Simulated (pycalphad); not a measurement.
CALPHAD calculation (pycalphad, COST 507 light-alloy database (1999)), 1 atm. The database dates from 1999; later assessments differ in places, in temperatures and in the compounds included. Diffusion is slow at the low end, where real alloys seldom reach equilibrium.

Al-0.72Fe-0.36Mn (at.%): equilibrium cooling sequence

```json
[
 {"T (K)": "934.8", "phases above": "LIQUID", "phases below": "AL6MN + LIQUID"},
 {"T (K)": "927.9", "phases above": "AL6MN + LIQUID", "phases below": "AL6MN + FCC_A1 + LIQUID"},
 {"T (K)": "927.5", "phases above": "AL6MN + FCC_A1 + LIQUID", "phases below": "AL13FE4 + AL6MN + FCC_A1"},
 {"T (K)": "606.7", "phases above": "AL13FE4 + AL6MN + FCC_A1", "phases below": "AL6MN + FCC_A1"}
]
```

Changes were sought between steps of 75 K, so a narrower field can be missed.

Database names, with the compositions (at.%) that they take in these runs: AL6MN: Al 86 Fe 8-10 Mn 5; AL13FE4: Al 76 Fe 21 Mn 1. FCC_A1 is fcc.
